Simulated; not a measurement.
H3BN, SMILES `B[NH+]` (lower singlet) (charge 1, multiplicity 1). This singlet lies 1.31 eV below the relaxed triplet at the level composite: frozen-core CCSD(T) with HF/cc-pVQZ and the correlation energy extrapolated as X^-3 from cc-pVTZ and cc-pVQZ, plus CCSDT(Q) minus CCSD(T) in cc-pVDZ // PBE0-D3(BJ)/def2-TZVP.

Cartesian coordinates (Å):
```xyz
5

B     -0.1991     0.0058    -0.0044
N      1.0141    -0.0302     0.0225
H     -1.4032     0.4982    -0.0594
H     -1.4318    -0.4136    -0.0035
H      2.0200    -0.0601     0.0448
```
Charge +1, spin multiplicity 1.

The restricted HF start is unstable towards unrestricted orbitals.

Problem. Give the natural occupations of the active orbitals, the CASSCF energy and the corrected energy for frozen-core fic-MRCISD+Q@CASSCF(10e,11o)/cc-pVTZ // PBE0-D3(BJ)/def2-TZVP.

Solution. 
```
Item                                                                               Result
-----------------------  ----------------------------------------------------------------
natural occupations      1.98, 1.98, 1.97, 1.94, 1.92, 0.08, 0.06, 0.03, 0.02, 0.02, 0.01
CASSCF energy                                                                 -80.6673 Ha
corrected energy                                                              -80.8404 Ha
weight of the reference                                                             0.956
```
